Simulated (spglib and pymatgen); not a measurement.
Film: RhPb, P6/mmm (No. 191), a = b = 5.7149 Å, c = 4.4648 Å, α = β = 90.00°, γ = 120.00°.

Substrate: Pt, Fm-3m (No. 225), a = b = c = 3.9432 Å, α = β = γ = 90.00°; face (001).

**Question.** How well do low-index faces of RhPb match Pt (001)? Give a small common cell within about 3 % in length and 1 % in angle.

**Answer.** Several could match; the one computed here: lattice matching after Zur and McGill, cells up to 250 Å², about 3 % in length and 1 % in angle, strain as put on the film; geometry alone, chemistry at the interface ignored.

```tsv
film face	film meshes	substrate meshes	area (Å²)	side 1 (Å)	side 2 (Å)	angle (°)	strain 1 (%)	strain 2 (%)
(001)	4	14	108.8	5.58	19.52	90.0	-2.4	-1.4
(100)	5	16	124.4	5.58	22.31	90.0	-2.4	-0.1
(110)	none	–	–	–	–	–	–	–
(101)	3	14	108.8	5.58	19.72	81.9	-2.4	-2.4
```

Pt: Structure: Materials Project mp-126, relaxed with DFT.

Structure: Materials Project mp-442, relaxed with DFT. By spglib and pymatgen, symprec 0.01 Å.
